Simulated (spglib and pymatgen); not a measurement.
```cif
data_Re2Rh6
_chemical_formula_sum 'Re2 Rh6'
_space_group_name_H-M_alt 'P63/mmc'
_space_group_IT_number 194
_space_group_name_Hall '-P 6c 2c'
_cell_length_a 5.45051
_cell_length_b 5.45051
_cell_length_c 4.33352
_cell_angle_alpha 90.000
_cell_angle_beta 90.000
_cell_angle_gamma 120.000
loop_
_atom_site_label
_atom_site_type_symbol
_atom_site_symmetry_multiplicity
_atom_site_Wyckoff_symbol
_atom_site_fract_x
_atom_site_fract_y
_atom_site_fract_z
_atom_site_occupancy
Re1 Re 2 d 0.66667 0.33333 0.25000 1
Rh1 Rh 6 h 0.16858 0.33717 0.25000 1
```

Question: Compute the powder pattern for Mo Kα radiation (λ = 0.71073 Å).

Answer: Simulated powder pattern, Mo Kα, λ = 0.71073 Å (kinematic, ideal powder, no thermal factors, no anomalous dispersion; the 30 strongest lines at most, above 1 %, up to 2θ = 45°):

```
2θ (°)  d (Å)  I/Imax (%)         hkl
------  -----  ----------  ----------
8.64    4.720         3.6  (1 0 -1 0)
12.78   3.192         6.7  (1 0 -1 1)
14.99   2.725         3.4  (1 1 -2 0)
17.32   2.360          24  (2 0 -2 0)
18.88   2.167          25      (0002)
19.74   2.073         100  (2 0 -2 1)
24.19   1.696         2.2  (1 1 -2 2)
24.88   1.650         3.5  (2 1 -3 1)
25.73   1.596          16  (2 0 -2 2)
30.23   1.363          19  (2 2 -4 0)
32.42   1.273         1.0  (3 0 -3 2)
32.95   1.253         1.4  (3 1 -4 1)
33.53   1.232          21  (2 0 -2 3)
35.05   1.180         3.0  (4 0 -4 0)
35.89   1.153          22  (2 2 -4 2)
36.37   1.139          16  (4 0 -4 1)
36.91   1.123         1.2  (2 1 -3 3)
38.30   1.083         3.0      (0004)
40.11   1.036         3.8  (4 0 -4 2)
42.31   0.985         3.2  (2 0 -2 4)
```

The structure is the DFT-relaxed one (GGA, GGA+U or r2SCAN) of Materials Project entry mp-867865. Analysis: spglib and pymatgen, 0.01 Å.
